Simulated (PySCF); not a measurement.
Gas-phase reaction: GeF2 + SF2 ⇌ GeS + 2 F2

Energies from PySCF, thermal terms from the rigid-rotor harmonic-oscillator model, ideal gas at 1 bar. † marks an energy on the PBE0/def2-TZVP geometry and frequencies; other levels use their own. MP2 freezes the core. 6-31G* has spherical d functions here. All species are closed-shell singlets. B3LYP is the form with VWN-RPA correlation. Ge: all electrons, no relativistic terms. MP2 isn't extrapolated to the basis-set limit.

B3LYP/6-31G* gives ΔH°(298 K) = 859 kJ.

Question: What do ωB97X-V/def2-TZVP†, MP2/def2-TZVPP†, HF/def2-TZVP† give?

Answer: ωB97X-V/def2-TZVP†: 956 kJ; MP2/def2-TZVPP†: 958 kJ; HF/def2-TZVP†: 1011 kJ. For scale, ΔH°(298 K) is 859 kJ at this level, 957 kJ at ωB97M-V/def2-TZVP†, and runs from 827 to 1011 kJ over the 20 levels computed († marks an energy on the PBE0/def2-TZVP geometry).
